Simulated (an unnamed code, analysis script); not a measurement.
# CrBr2: bilinear and biquadratic exchange by hand

Does a Heisenberg term describe CrBr2? Work out the constants by hand from 90° and 180°, and test them at other angles.

Program: the unnamed code. Level of theory: PBEsol with U = 3.5 eV on Cr d (ortho-atomic projectors), PAW set soft_1 (files made for PBE). Results are calculated unless marked as measured.

### Step 1. The structure

Symmetry: C2/m, No. 12, monoclinic system. The conventional cell has a = 7.489 Å, b = 3.662 Å, c = 6.507 Å, α = 90.00°, β = 96.41°, γ = 90.00°. Nearest to Cr lie 6 Br at 2.55 to 3.20 Å. Br has 3 Cr at 2.55 to 3.20 Å nearest. Farther neighbours and most contacts between anions are not listed.

The cell comes from the Materials Project, a database of computed structures, and the real compound, where it exists, may take another one.

The cell of this run holds 6 atoms, 2 of them with a starting moment; values «a cell» refer to the cell of the run in question.

### Step 2. One of the runs

Contents of input.yaml:

```yaml
crystal:
  lattice:
    - [7.489338, -3.66211, 0.0]
    - [7.489338, 0.0, 0.0]
    - [-0.726847, 0.0, 6.465946]
  atoms:
    - { symbol: Cr, position: [0.0, 0.0, 0.0], spin: 3.59, spin_axis: [0.0, 0.0, 1.0] }
    - { symbol: Cr, position: [0.5, 0.0, 0.0], spin: 3.59, spin_axis: [0.0, 0.0, -1.0] }
    - { symbol: Br, position: [0.0, 0.645774, 0.233228] }
    - { symbol: Br, position: [0.5, 0.645774, 0.233228] }
    - { symbol: Br, position: [0.0, 0.354226, 0.766772] }
    - { symbol: Br, position: [0.5, 0.354226, 0.766772] }
kpoints:
  mp_grid: { grid: [5, 5, 3] }
hamiltonian:
  xc: pbesol
  hubbard:
    projectors: ortho-atomic
    sites: [{ species: Cr, l: d, u_eff: 3.5 }]
  pseudopotentials: { kind: paw, paw: { folder: soft_1 }, xc_functional: pbe }
scf:
  occupations: { method: fermi_dirac, width: 0.05 }
  max_iter: 120
  convergence: { dr2_threshold: 1.0e-08 }
basis:
  ecutwfc: 420.0
magnetization:
  noncollinear: true
magnetic_configurations:
  lock: { kind: ray, floor_fraction: 0.25 }
  seed: rotate
  angular_fan:
    site: 1
    rotation_axis: [0, 1, 0]
    angles_deg: [0, 30, 60, 90, 135, 180]
checkpoint:
  read: start
```

Run with:

```sh
$ dft run input.yaml --threads 4 --pin off --max-ram 8192MiB --backend cpu --events-out ev --progress --plain --runs-dir out
```

Numbers of over 12 decimals in the logs are rounded to 6 here.

The program printed:

```text
[...]
fan1.90                  converged     -17645.3217647                    +3.962     5.58e-4       1.12e-3      0    0     2
  fan1.135                 converged     -17645.3189280                    +6.798     3.98e-4       7.96e-4      0    0     2
  fan1.180                 converged     -17645.3177441                    +7.981    2.91e-11      5.83e-11      0    0     4
  no lower state was looked for behind 7 of the runs: none is made under a magnetisation constraint held to the close
[key lines of the parts left out:]
SCF converged after 4 iterations
Magnetization: |M| = 0.0000 μB,  M = (+0.0000, -0.0000, -0.0000) μB
Free energy (F): -17645.325725 eV
Fermi energy:    4.176686 eV
```

The job ended after 3 min (4 threads of Arm Neoverse V2, shared host; peak memory 1.4 GiB; 12 min of CPU time).

### Step 3. The energies

The batch turns atom 1 of the input (counted from 0, Cr) about y, from the antiferromagnetic reference. Energies are those of the cell, corrected to the locked directions.

| angle θ (°) | E (meV) | turned moment (μB) |
| --- | --- | --- |
| 0 | 0.00 | 3.585 |
| 30 | ? | 3.586 |
| 60 | 1.97 | 3.587 |
| 90 | 3.96 | 3.588 |
| 135 | 6.80 | 3.590 |
| 180 | 7.98 | 3.590 |

Wanted: E at 30°.

### Step 4. Two constants

A bilinear term goes as cos θ and a biquadratic one as cos²θ, so E(θ) = A (1 − cos θ) + B sin²θ. At 180° the sine vanishes: A = E(180°)/2 = 7.98/2 = 3.990 meV. At 90°, E = A + B, so B = 3.96 − (3.990) = -0.030 meV.

| θ (°) | from A and B (meV) | computed (meV) |
| --- | --- | --- |
| 60 | 1.97 | 1.97 |
| 135 | 6.80 | 6.80 |

At 30°: 3.990 × 0.1340 + (-0.030) × 0.2500 = 0.5271 meV.

### Step 5. Outcome

```
A                : 3.99 meV
B                : -0.0300 meV
predicted at 30° : 0.527 meV
computed at 30°  : 0.53 meV
```

The two constants predict 0.5271 meV, and the batch gave 0.53 meV. |B| is 0.75 % of |A|, so a Heisenberg term carries nearly all. A > 0: the reference is the lower of the two collinear ends. With two magnetic atoms a cell and E = −Σ J e·e over ordered pairs, A = 2 s J_sum with s = -1 for the reference, so the couplings of one atom to all images of the other sum to -2.00 meV. Couplings of the turned atom to its own images don't enter, and spin–orbit coupling is switched off. The reference is the best of 2 collinear starts, and the real order can be another.

[Logs and program files are shortened in this print: banners, set-up blocks, solver, clock and traceback lines can be left out without a mark of their own.]

[Logs are printed without paths, hosts, clocks, repeated set-up lines and the standing remarks that a program may print on its own settings, such as how far it seeks lower states.]

[Hosts, paths, dates, database ids (printed as entryN), source tags and the programs' standing remarks are cut or masked in the printed files.]
